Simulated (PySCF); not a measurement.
Computed shifts of a molecule C₃H₁₁ClSi₂, PySCF with PBE/pcSseg-1, GIAO, gas phase, atoms alike by connectivity averaged where their shifts nearly agree, in ppm (number of nuclei): ¹³C: 19.2 (1), 9.8 (1), 4.1 (1). ²⁹Si: 40.0 (1), -108.7 (1). ¹H: 3.80 (3), 1.47 (3), 1.35 (1), 1.01 (1), 0.84 (3). References: ¹³C against TMS (σ = 182.0 ppm); ²⁹Si against TMS (σ = 335.4 ppm); ³⁵Cl against HCl (σ = 936.5 ppm); ¹H against TMS (σ = 31.49 ppm), references at their B3LYP-D3(BJ)/def2-TZVP geometries, non-relativistic (without spin–orbit terms, shifts of atoms bonded to Cl or Br come out too high). The structure is a stationary point at r2SCAN-D4/def2-SVP. Other conformers were not sampled.

Identify the compound among the candidates.
A. CC[Si@@H](C)[SiH2]Cl
B. C[Si](C)(Cl)C[SiH3]
C. CC[Si@@](C)([SiH3])Cl
D. [SiH3]CC(Cl)C[SiH3]

C, CC[Si@@](C)([SiH3])Cl
